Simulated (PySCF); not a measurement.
Gas-phase reaction: 3 GaBr + 2 GaCl2 ⇌ GaBr3 + 4 GaCl

Computed with PySCF (xtb for GFN2) and rigid-rotor harmonic-oscillator thermochemistry at 1 bar. † marks an energy on the PBE0/def2-TZVP geometry and frequencies; other levels use their own. MP2 and CCSD(T) freeze the core. 6-31G* has spherical d functions here. Open shells (unrestricted): GaCl2 (multiplicity 2); the rest are closed-shell singlets. GFN2 has no spin-polarisation term. B3LYP is the form with VWN-RPA correlation. Br, Ga: all electrons, no relativistic terms. GaCl2: computed as isolated molecules; such fragments, hydroxides, amides, oligomers or adducts are transient or little studied in the gas. MP2 isn't extrapolated to the basis-set limit. CCSD(T) isn't extrapolated to the basis-set limit.

```json
[
 {"level": "B3LYP/def2-TZVP†", "ΔH°(298 K), kJ": "___"},
 {"level": "CCSD(T)/def2-SVP†", "ΔH°(298 K), kJ": "___"},
 {"level": "CCSD(T)/def2-TZVPP†", "ΔH°(298 K), kJ": "-209"},
 {"level": "GFN2-xTB", "ΔH°(298 K), kJ": "-162"},
 {"level": "HF/6-31G*", "ΔH°(298 K), kJ": "-142"},
 {"level": "M06-2X/def2-TZVP†", "ΔH°(298 K), kJ": "___"},
 {"level": "MP2/def2-SVP†", "ΔH°(298 K), kJ": "___"},
 {"level": "MP2/def2-TZVPP†", "ΔH°(298 K), kJ": "-208"},
 {"level": "LDA/def2-TZVP†", "ΔH°(298 K), kJ": "-200"},
 {"level": "ωB97M-V/def2-TZVP†", "ΔH°(298 K), kJ": "-209"}
]
```

Problem. Complete the blanks.

Solution. 
- B3LYP/def2-TZVP†, ΔH°(298 K), kJ: -193
- CCSD(T)/def2-SVP†, ΔH°(298 K), kJ: -200
- M06-2X/def2-TZVP†, ΔH°(298 K), kJ: -182
- MP2/def2-SVP†, ΔH°(298 K), kJ: -190
